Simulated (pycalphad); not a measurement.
**Effect of Al content in Mg-Al-Li**

Source of the numbers: pycalphad with the COST 507 light-alloy database (1999); pressure 1 atm. The database dates from 1999; later assessments differ in places, in temperatures and in the compounds included. Amounts are mole fractions of atoms. Diffusion is slow at the low end, where real alloys seldom reach equilibrium.

```json
[
 {"alloy": "Mg-1.716Al-0.7374Li (wt.%)", "liquidus (°C)": "636", "first solid": "HCP_A3", "solidus (°C)": "612", "phases at 177 °C": "HCP_A3 0.98, ALLI 0.02"},
 {"alloy": "Mg-2.583Al-0.7368Li (wt.%)", "liquidus (°C)": "632", "first solid": "HCP_A3", "solidus (°C)": "596", "phases at 177 °C": "HCP_A3 0.97, ALLI 0.03"},
 {"alloy": "Mg-3.437Al-0.7362Li (wt.%)", "liquidus (°C)": "627", "first solid": "HCP_A3", "solidus (°C)": "579", "phases at 177 °C": "HCP_A3 0.96, ALLI 0.04"},
 {"alloy": "Mg-6.85Al-0.7337Li (wt.%)", "liquidus (°C)": "610", "first solid": "HCP_A3", "solidus (°C)": "513", "phases at 177 °C": "HCP_A3 0.91, ALLI 0.04, ALMG_GAMMA 0.04"},
 {"alloy": "Mg-10.24Al-0.7312Li (wt.%)", "liquidus (°C)": "592", "first solid": "HCP_A3", "solidus (°C)": "457", "phases at 177 °C": "HCP_A3 0.84, ALMG_GAMMA 0.12, ALLI 0.05"}
]
```

Database names, with the compositions (at.%) that they take in these runs: ALLI: Al 50 Li 49 Mg 0; ALMG_GAMMA: Mg 59 Al 41. HCP_A3 is hcp.
